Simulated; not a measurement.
A user runs the unnamed code on Ca₂Nb (P1, 6 atoms in the cell) and asks whether the run is sound. The aim is a self-consistent single point with DFT, PBE, plane waves, default PAW files.

Cell that was meant: a = 7.0939 Å, b = 7.0939 Å, c = 7.0939 Å, α = 60.00°, β = 60.00°, γ = 60.00°.

Part of the input:

Input for the unnamed code:
```yaml
scf:
  occupations:
    method: methfessel_paxton
    width: 2.0
output:
  forces: true
  eigenvalues: true
```

The program printed (abridged):

```
WARN basis.ecutwfc = 420 eV, the default
WARN dft: RAYON_NUM_THREADS=1 ignored (pool sized by the plan → 1); use --threads N
   [... lines left out ...]
Symmetry: 1 space group operations
Space group: P1 (ITA 1), of the structure as read, at distance tolerance 6.3e-5 Å
k-points: 36 of 64 (time reversal used)
Initial density: superposition of atomic densities (neutral atoms: chi_scale 0, normalization atom), corrected by the library's trained network
Initial wavefunctions: pseudopotential atomic-orbital guess
Eigensolver: davidson
Functional: x = pbe(κ = 0.804, μ = 0.2195149727645171), c = pbe(β = 0.06672455060314922)
SCF iter   1: F=—  HF=-16364.337797 eV  |F-HF|=—  |Δ(HF+E_count)|=         —  Δρ=1.01e-2  dr2=6.92e-1  ethr=1.77e-3  ⟨swp⟩=10.2  Hψ=14232  notcnv=0
all-band conjugate gradients solve this SCF's bands
preconditioner: auto → Kerker (q_TF=auto, 2.182 Å⁻¹)
SCF iter   2: F=—  HF=-16364.275929 eV  |F-HF|=—  |Δ(HF+E_count)|=   6.19e-2  S|Δr|=    0.00e0  Δρ=4.86e-3  dr2=1.45e-1  ethr=1.05e-3  ⟨swp⟩=1.0  Hψ=2664  notcnv=0
   [... lines left out ...]
SCF iter   5: F=—  HF=-16364.248645 eV  |F-HF|=—  |Δ(HF+E_count)|=   8.70e-6  S|Δr|=    0.00e0  Δρ=8.52e-5  dr2=3.03e-5  ethr=3.48e-7  ⟨swp⟩=2.9  Hψ=3861  notcnv=0
SCF iter   6: F=—  HF=-16364.248445 eV  |F-HF|=—  |Δ(HF+E_count)|=   2.00e-4  S|Δr|=    0.00e0  Δρ=1.50e-5  dr2=7.87e-7  ethr=4.59e-8  ⟨swp⟩=2.9  Hψ=3832  notcnv=0
SCF iter   7: F=-16364.248445 eV  HF=-16364.248445 eV  |F-HF|=3.10e-8  |Δ(HF+E_count)|=   3.19e-9  S|Δr|=    0.00e0  Δρ=3.55e-6  dr2=6.89e-8  ethr=1.52e-10  ⟨swp⟩=6.7  Hψ=8600  notcnv=0
SCF 1 converged in 7 iterations: F = -16364.248445 eV  dr2 = 6.89e-8
Stability not checked (fill_not_monotonic)
Free energy (F): -16364.248445 eV
Internal energy: -16361.119111 eV  (E = F + TS)
E sigma→0 (E₀):  -16363.466111 eV
Entropy (-TS):   -3.129335 eV (-521.556 meV/atom)
Fermi energy:    5.161256 eV
--- Forces (eV/Å), atoms counted from 1 ---
  atom   1  Ca    -0.03701604    -0.10753098    -0.19756825
  atom   2  Ca    -0.02747633     0.08030768     0.16277748
  atom   3  Ca     0.02000647    -0.00059742     0.01915300
   [... lines left out ...]
  atom   6  Nb     0.04906987     0.00996951     0.04193160
--- Stress (GPa, compression-positive) ---
       -5.265445      -0.031966      -0.002274
       -0.031966      -5.252024      -0.010086
       -0.002274      -0.010086      -5.248453
  P = ⅓ Tr σ = -5.2553 GPa (-52.553 kbar)
  The stress holds the Pulay correction. Without it, at fixed plane waves, as pw.x and ABINIT print it: P = -5.2626 GPa
```

Task: Can these results be used? Check the input.

Result: The run is not sound. The fault is a smearing width that is far too large. A width of many tenths of an electronvolt moves electrons far across the Fermi level or the gap, and the free energy and its derivatives carry a large smearing term. To fix it, use a width small against the gap or band features. The run converged in 7 iterations without an error; against the sound input the free energy falls by 368 meV/atom, the pressure goes from -5.98 to -5.26 GPa and the largest force goes from 0.218 to 0.228 eV/Å.

An input that runs soundly differs in these lines (not the only fix; some lines may just follow from the change or write a value another way):
```diff
-    width: 2.0
+    width: 0.1
```

With that input, the run converged in 9 iterations: free energy E − TS (on the zero of these files) -16362.0427 eV; Fermi level (on the code's own zero) 5.15 eV; pressure -5.98 GPa; largest force (vector length) 0.218 eV/Å (DFT, PBE, plane waves, default PAW files).

On the sound input: the starting cell was generated: these elements placed on a structure prototype, without a prior relaxation; it need not be a known phase or ordering of this composition. Its atoms were displaced at random. Spin polarisation is off. With a pressure of about -6 GPa the cell is away from its equilibrium volume at this level. The unnamed code's pressure includes its estimate of the finite-basis (Pulay) stress.
